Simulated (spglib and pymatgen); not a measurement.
# SmTlS2 in R-3m

```cif
data_S6Sm3Tl3
_chemical_formula_sum 'Sm3 Tl3 S6'
_space_group_name_H-M_alt 'R-3m :H'
_space_group_IT_number 166
_space_group_name_Hall '-R 3 2"'
_cell_length_a 4.11339
_cell_length_b 4.11339
_cell_length_c 22.44592
_cell_angle_alpha 90.000
_cell_angle_beta 90.000
_cell_angle_gamma 120.000
loop_
_atom_site_label
_atom_site_type_symbol
_atom_site_symmetry_multiplicity
_atom_site_Wyckoff_symbol
_atom_site_fract_x
_atom_site_fract_y
_atom_site_fract_z
_atom_site_occupancy
Sm1 Sm 3 a 0.00000 0.00000 0.00000 1
Tl1 Tl 3 b 0.00000 0.00000 0.50000 1
S1 S 6 c 0.00000 0.00000 0.26579 1
```

### Question
Decompose the zone-centre vibrations into irreducible representations and say which are IR or Raman active.

### Answer
Point group -3m, 4 atoms in the primitive cell, 12 modes. Γ = A1g + Eg + 3A2u + 3Eu. Acoustic: A2u + Eu. IR active: 2A2u + 2Eu. Raman active: A1g + Eg. Silent: none. (Labels as in phonopy's character tables, standard setting.)

Coordinates from mp-999138 of the Materials Project (computed, not measured). Worked out with spglib and pymatgen to 0.01 Å.
